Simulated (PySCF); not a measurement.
Gas-phase reaction: InH + 3 F = InF3 + H

Energies from PySCF, thermal terms from the rigid-rotor harmonic-oscillator model, ideal gas at 1 bar. † marks an energy on the PBE0/def2-TZVP geometry and frequencies; other levels use their own. MP2 and CCSD(T) freeze the core. Open shells (unrestricted): F (multiplicity 2), H (multiplicity 2); the rest are closed-shell singlets. Spin-orbit splitting is ignored; it lowers the true energy and changes the entropy of F. B3LYP is the form with VWN-RPA correlation. In: scalar-relativistic def2 core potential, no spin-orbit coupling. InH: computed as isolated molecules; such fragments, hydroxides, amides, oligomers or adducts are transient or little studied in the gas. MP2 isn't extrapolated to the basis-set limit. CCSD(T) isn't extrapolated to the basis-set limit.

```tsv
level	ΔH°(298 K), kJ
B3LYP/def2-TZVP†	-907
CCSD(T)/def2-SVP†	…
CCSD(T)/def2-TZVPP†	-917
HF/def2-TZVP†	…
MP2/def2-TZVPP†	-1017
PBE/def2-SVP	…
PBE0/def2-QZVP†	-934
PBE0/def2-SVP†	…
LDA/def2-TZVP†	-1175
```

Task: What belongs in the gaps?

Result: 
- CCSD(T)/def2-SVP†, ΔH°(298 K), kJ: -868
- HF/def2-TZVP†, ΔH°(298 K), kJ: -595
- PBE/def2-SVP, ΔH°(298 K), kJ: -985
- PBE0/def2-SVP†, ΔH°(298 K), kJ: -893
